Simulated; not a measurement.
Output of an unnamed-code run (abridged):

```
WARN output.stress: scf.convergence.dr2_threshold = 1e-7 eV (the SCF's general default) is looser than the 7e-10 eV advised for a printed stress (1e-10 eV for …
WARN output.stress: scf.exx.energy_threshold = 1e-6 eV is looser than the 7e-8 eV advised for a stress under a hybrid functional (1e-8 eV for each atom of the …
WARN dft: RAYON_NUM_THREADS=1 ignored (pool sized by the plan → 1); use --threads N
basis.fft_grid_basis auto: the FFT boxes are laid along the combinations [[1, 0, -1], [0, 1, -1], [0, 0, 1]] of the cell's own vectors, 3.715, 3.715 and 13.137 …
Pseudopotentials: kind: paw
Pseudopotential: Mg, paw, valence charge 10
Pseudopotential: Al, paw, valence charge 3
Pseudopotential: S, paw, valence charge 6
exact exchange is computed by density-matrix convolution in blocks of its matrices' elements, because memory is short …
Crystal: 7 atoms, lattice volume = 154.933 Å³
Basis set: ecut = 420 eV, 3049 PW (Γ), FFT grids on a1−a3, a2−a3, a3, exchange–correlation on 50×50×180 points (8 copies of the dense FFT grid, shifted against one another)
Bands: 27, of which v1, the nominal top of the filled ones, is band 20 counted from 1 (19 counted from 0)
Symmetry: 1 space group operations
Space group: P1 (ITA 1), of the structure as read, at distance tolerance 5.4e-5 Å
k-points: 36 of 64 (time reversal used)
PAW frozen core: Mg, regenerated for the run's functional, and the local potential with it
PAW frozen core: Al, regenerated for the run's functional, and the local potential with it
PAW frozen core: S, regenerated for the run's functional, and the local potential with it
Initial density: superposition of atomic densities (neutral atoms: chi_scale 0, normalization atom), corrected by the library's trained network
Initial wavefunctions: pseudopotential atomic-orbital guess
Eigensolver: davidson
Functional: x = pbe(κ = 0.804, μ = 0.2195149727645171), c = pbe(β = 0.06672455060314922), warm-up for x = pbe(κ = 0.804, μ = 0.2195149727645171) + 0.25 (exact − pbe) at short range (hse, ω = 0.20786987370883472 Å⁻¹), c = pbe(β = [...]
   [... inner SCF lines left out ...]
SCF 1 stopped early in 4 iterations: F = -6614.611864 eV  dr2 = 2.54e-4
Functional: x = pbe(κ = 0.804, μ = 0.2195149727645171) + 0.25 (exact − pbe) at short range (hse, ω = 0.20786987370883472 Å⁻¹), c = pbe(β = 0.06672455060314922); HSE06 as pw.x's `hse` composes it (authors' and Libxc's form: `xc: wpbeh`)
Exchange kernel: α = 0.2500, screened, ω = 0.2079 Å⁻¹, Wigner–Seitz truncation, v(0) = 1028.6227 eV·Å³, q-mesh 4×4×4, nearest image of the exchange supercell L = 14.86 Å, pair-density grid 15×15×54, without the augmentation charges, whose exchange [...]
SCF 2 stopped early in 7 iterations: F = -6618.393568 eV  dr2 = 2.60e-6
hybrid outer 1: dexx = +9.789e-3 eV, tail = 3.02e-5 eV
Exchange kernel: α = 0.2500, screened, ω = 0.2079 Å⁻¹, Wigner–Seitz truncation, v(0) = 1028.6227 eV·Å³, q-mesh 4×4×4, nearest image of the exchange supercell L = 14.86 Å, pair-density grid 15×15×54, without the augmentation charges, whose exchange [...]
SCF 3 converged in 5 iterations: F = -6618.393513 eV  dr2 = 6.13e-10
hybrid outer 2: dexx = +2.549e-7 eV, tail = 1.05e-8 eV, Δε = 2.94e-3 eV (about 8.77e-5 eV left of the loop's levels), ΔF = 3.81e-3 eV/Å (tail 5.39e-4)
solve of the band table under the exchange operator …
hybrid SCF converged: 2 outer / 12 inner (+4 warm-up), last move |dexx| = 2.55e-7 eV, tail = 1.05e-8 eV
Stability not checked (fock_operator)
Free energy (F): -6618.393513 eV
Frozen-core exchange: fock
Harris-Foulkes:  -6618.393513 eV  (|F-HF|=2.64e-10)
Internal energy: -6618.393513 eV  (E = F + TS)
E sigma→0 (E₀):  -6618.393513 eV
Fermi energy:    5.251605 eV
--- Per-component energies (eV) ---
  E_band       = -466.721475
  E_kinetic    = 554.493528
  E_local      = -3482.627349  (includes V_loc(G=0)·N_el)
  E_nonlocal   = 226.755180
  E_hartree    = 1403.750650
  E_xc         = -402.843513
  E_vxc        = -361.733383  (∫ρ·V_xc dr)
  E_exx        = -104.763128  (= α·E_x^exact, valence–valence)
  E_paw        = -3623.372879  (= ΣΔE_a)
  E_vpaw       = -1.584986  (= ΣTr[D̂ρ^β])
  E_aug_tail   = -0.000001  (compensation charges beyond the density's cutoff)
  E_ewald      = -1189.288029
  E_core_change = -0.497971  (= ΣΔE_core)
  E_smearing   = -0.000000  (= −TS)
  E_closure    = -0.000001  (closes the sum)
  Σ components = -6618.393513   (vs F -6618.393513, Δ=0.00e0)
--- Forces (eV/Å), atoms counted from 1 ---
  atom   1  Mg     1.06865122    -0.69835272    -1.48669397
  atom   2  Al     0.00295336     0.81483975     0.08491236
  atom   3  Al     0.01725004     0.28332236     2.51342240
  atom   4  S      0.02582673    -0.31899668    -1.48105682
  atom   5  S     -0.00419886    -0.85421192    -0.99417088
  atom   6  S     -0.00743601     0.10149507     1.97837858
  atom   7  S     -1.10309003     0.67191687    -0.61474271
  max |Σ_I F_I| component: 4.90e-5 eV/Å
--- Stress (GPa, compression-positive) ---
       -0.828931      -1.006617      -1.342592
       -1.006613      -0.657397       1.121219
       -1.342602       1.121211       2.184543
  P = ⅓ Tr σ = 0.2327 GPa (2.327 kbar)
  The stress holds the Pulay correction. Without it, at fixed plane waves, as pw.x and ABINIT print it: P = 0.2142 GPa
--- Band table (eV; the first three rows and the last of 36) ---
  k-point 0: bands = ["-76.0473", "-40.9584", "-40.9520", "-40.9254", "-11.5589", "-11.0857", "-10.2722", "-9.1671", "-2.5207", "-0.9131", "0.5019", "0.7757", "1.1709", "1.6740", "1.9846", "2.0971", "2.6311", "2.8337", "3.8287", "3.8423", "6.8376", [...]
  k-point 1: bands = ["-76.0472", "-40.9600", "-40.9535", "-40.9251", "-11.0567", "-10.6185", "-9.9381", "-8.9243", "-2.2628", "-1.6929", "-0.5430", "-0.0603", "0.3430", "0.5745", "1.1249", "1.4238", "1.7077", "2.2726", "2.4781", "3.5186", "7.7441", [...]
  k-point 2: bands = ["-76.0471", "-40.9619", "-40.9548", "-40.9247", "-10.3836", "-9.9793", "-9.6083", "-8.7134", "-3.4639", "-2.6537", "-1.0119", "-0.7430", "0.0858", "0.1159", "0.6719", "0.7161", "1.5197", "1.8657", "1.9802", "3.2055", "6.7972", [...]
  k-point 35: bands = ["-76.0473", "-40.9584", "-40.9520", "-40.9254", "-11.5567", "-11.0920", "-10.2640", "-9.1723", "-2.4509", "-1.1562", "0.7676", "0.9803", "1.1706", "1.6719", "1.7421", "2.0081", "2.6191", "2.8341", "3.8283", "3.8422", "7.0780", [...]
```

The structure:

```xyz
7
Lattice="1.8576 1.0725 12.9611 -1.8576 1.0725 12.9611 0.0000 -2.1450 12.9611" Properties=species:S:1:pos:R:3 pbc="T T T"
Mg    -0.0945     0.0813     0.0475
Al     0.0121    -0.0038     9.3410
Al    -0.0045    -0.0823    29.4123
S     -0.0016     0.0027     4.6244
S      0.0100     0.0804    34.4561
S     -0.0652     0.0174    11.4444
S      0.1438    -0.0957    27.3245
```

Problem. Reconstruct the input of this run.

Solution. Other spellings and defaults could give the same log, and not every line can be read from it. The input that was run (DFT, HSE06, plane waves, default PAW files made with PBE):

Input for the unnamed code:
```yaml
# Mg(AlS2)2
crystal:
  lattice:
    - [1.857615, 1.072495, 12.961140]
    - [-1.857615, 1.072495, 12.961140]
    - [0.000000, -2.144989, 12.961140]
  atoms:
    - { symbol: Mg, position_ang: [-0.094510, 0.081339, 0.047529] }
    - { symbol: Al, position_ang: [0.012130, -0.003771, 9.340964] }
    - { symbol: Al, position_ang: [-0.004531, -0.082323, 29.412261] }
    - { symbol: S, position_ang: [-0.001624, 0.002666, 4.624431] }
    - { symbol: S, position_ang: [0.010016, 0.080408, 34.456141] }
    - { symbol: S, position_ang: [-0.065239, 0.017377, 11.444427] }
    - { symbol: S, position_ang: [0.143757, -0.095696, 27.324481] }
basis:
  ecutwfc: 420.0
kpoints:
  mp_grid:
    grid: [4, 4, 4]
hamiltonian:
  xc: hse06
  pseudopotentials:
    kind: paw
scf:
  occupations:
    method: gaussian
    width: 0.02
output:
  forces: true
  eigenvalues: true
  stress: true
```

The starting cell comes from a database of computed structures (which also holds hypothetical and non-ambient phases and stackings), without a prior relaxation at this level. Its atoms were displaced at random from the sites of space group no. 166. Forces in this geometry exceed 1 eV/Å. The unnamed code's pressure includes its estimate of the finite-basis (Pulay) stress.

The unnamed code is a quantum-chemistry and plane-wave program.
